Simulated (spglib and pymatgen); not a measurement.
LuZnPt in Pnma

```cif
data_Lu4Pt4Zn4
_chemical_formula_sum 'Lu4 Zn4 Pt4'
_space_group_name_H-M_alt 'Pnma'
_space_group_IT_number 62
_space_group_name_Hall '-P 2ac 2n'
_cell_length_a 6.82773
_cell_length_b 3.98205
_cell_length_c 8.12489
_cell_angle_alpha 90.000
_cell_angle_beta 90.000
_cell_angle_gamma 90.000
loop_
_atom_site_label
_atom_site_type_symbol
_atom_site_symmetry_multiplicity
_atom_site_Wyckoff_symbol
_atom_site_fract_x
_atom_site_fract_y
_atom_site_fract_z
_atom_site_occupancy
Lu1 Lu 4 c 0.04968 0.25000 0.68285 1
Zn1 Zn 4 c 0.12987 0.25000 0.06223 1
Pt1 Pt 4 c 0.24450 0.25000 0.37386 1
```

Task: Decompose the zone-centre vibrations into irreducible representations and say which are IR or Raman active.

Result: Point group mmm, 12 atoms in the primitive cell, 36 modes. Γ = 6Ag + 3B1g + 6B2g + 3B3g + 3Au + 6B1u + 3B2u + 6B3u. Acoustic: B1u + B2u + B3u. IR active: 5B1u + 2B2u + 5B3u. Raman active: 6Ag + 3B1g + 6B2g + 3B3g. Silent: 3Au. (Labels as in phonopy's character tables, standard setting.)

Structure: Materials Project mp-1210625, relaxed with DFT. Analysis: spglib and pymatgen, 0.01 Å.
